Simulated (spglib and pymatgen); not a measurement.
# BaLu2CuO5 structure problem

This cell was written in a non-standard basis with a shifted origin.

```
CELL_PARAMETERS angstrom
     12.05656     0.00000     0.00000
     12.05656     5.62017     7.09311
      0.00000    -5.62017     0.00000
ATOMIC_POSITIONS crystal
  Ba 0.46421 0.80573 0.84476
  Ba 0.32303 0.44691 0.48594
  Ba 0.27155 0.30573 0.84476
  Ba 0.13037 0.94691 0.48594
  Cu 0.91940 0.59361 0.63264
  Cu 0.67518 0.15903 0.69806
  Cu 0.24060 0.09361 0.63264
  Cu 0.35398 0.65903 0.69806
  Lu 0.46926 0.49122 0.03025
  Lu 0.12532 0.26142 0.30045
  Lu 0.62153 0.97825 0.01728
  Lu 0.82539 0.27439 0.31342
  Lu 0.69906 0.76142 0.30045
  Lu 0.76919 0.47825 0.01728
  Lu 0.89552 0.99122 0.03025
  Lu 0.97305 0.77439 0.31342
  O  0.88761 0.71790 0.00467
  O  0.57077 0.53474 0.32603
  O  0.02381 0.21790 0.00467
  O  0.88575 0.51589 0.80360
  O  0.30904 0.46642 0.00545
  O  0.57077 0.53474 0.82151
  O  0.02381 0.21790 0.50919
  O  0.70697 0.03474 0.82151
  O  0.16489 0.73675 0.52710
  O  0.42969 0.01589 0.30624
  O  0.28554 0.28622 0.32525
  O  0.70697 0.03474 0.32603
  O  0.70883 0.23675 0.02446
  O  0.88575 0.51589 0.30624
  O  0.16489 0.73675 0.02446
  O  0.42969 0.01589 0.80360
  O  0.88761 0.71790 0.50919
  O  0.10534 0.96642 0.00545
  O  0.70883 0.23675 0.52710
  O  0.48924 0.78622 0.32525
```

Reduce this cell to its standard setting and name the space group.

Orthorhombic, point group mmm, Pearson symbol oP36; the primitive cell holds 36 atoms. Sites, in one of the equivalent choices of origin:

Space group Pnma (No. 62); a = 12.0566 Å, b = 5.6202 Å, c = 7.0931 Å, α = 90.00°, β = 90.00°, γ = 90.00°

```
atom  site  symmetry       x       y       z
----  ----  --------  ------  ------  ------
Ba      4c       .m.  0.0963  0.7500  0.0706
Lu      4c       .m.  0.2869  0.2500  0.1149
Lu      4c       .m.  0.0738  0.2500  0.3981
Cu      4c       .m.  0.1606  0.2500  0.7827
O       8d         1  0.0681  0.0023  0.6584
O       8d         1  0.2280  0.5013  0.3604
O       4c       .m.  0.1019  0.2500  0.0901
```

Structure: Materials Project mp-505268, relaxed with DFT. Worked out with spglib and pymatgen to 0.01 Å.
